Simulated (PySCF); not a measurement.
Gas-phase reaction: Al2O2 + 3 AlCl + 2 AlH3 = 3 AlH2Cl + 2 Al2O

Computed with PySCF (xtb for GFN2) and rigid-rotor harmonic-oscillator thermochemistry at 1 bar. S°(298 K) at PBE0/def2-TZVP differs from the NASA 1993 table for Al2O2 (-11 J/mol/K), Al2O (+6 J/mol/K); whether the harmonic model or the table's entry is off was not settled. † marks an energy on the PBE0/def2-TZVP geometry and frequencies; other levels use their own. MP2 and CCSD(T) freeze the core. All species are closed-shell singlets. B3LYP is the form with VWN-RPA correlation. AlH3, AlH2Cl: computed as isolated molecules; such fragments, hydroxides, amides, oligomers or adducts are transient or little studied in the gas. MP2 isn't extrapolated to the basis-set limit; its ΔH°(298 K) is -395.1 kJ in def2-SVP and -365.2 kJ in def2-TZVPP. CCSD(T) isn't extrapolated to the basis-set limit; its ΔH°(298 K) is -387.1 kJ in def2-SVP and -365.7 kJ in def2-TZVPP. The harmonic model lacks anharmonicity and excited electronic states, which grow with temperature; levels with a mode under 35 cm⁻¹ are left out. Strong static correlation: Al2O2. Soft modes under 120 cm⁻¹ make the harmonic entropy rough for Al2O. Warning, large T1 diagnostic: Al2O2 (CCSD(T)/def2-TZVPP†).

```tsv
level	ΔE electronic, kJ	ΔH°(298 K), kJ	ΔS°(298 K), J/K	ΔG°(2000 K), kJ
B3LYP/def2-TZVP†	-380	-372	-92	-209
CCSD(T)/def2-TZVPP†	-373	-366	-92	-202
GFN2-xTB	-466	-457	-106	-265
MP2/def2-SVP†	-402	-395	-92	-232
MP2/def2-TZVPP†	-372	-365	-92	-202
PBE/def2-TZVP†	-334	-327	-92	-164
PBE0/def2-QZVP†	-385	-378	-92	-215
PBE0/def2-TZVP	-384	-377	-92	-213
r2SCAN/def2-TZVP†	-371	-364	-92	-200
```
ΔH° is lowest at GFN2-xTB and highest at PBE/def2-TZVP†. No reference value is set beside these.
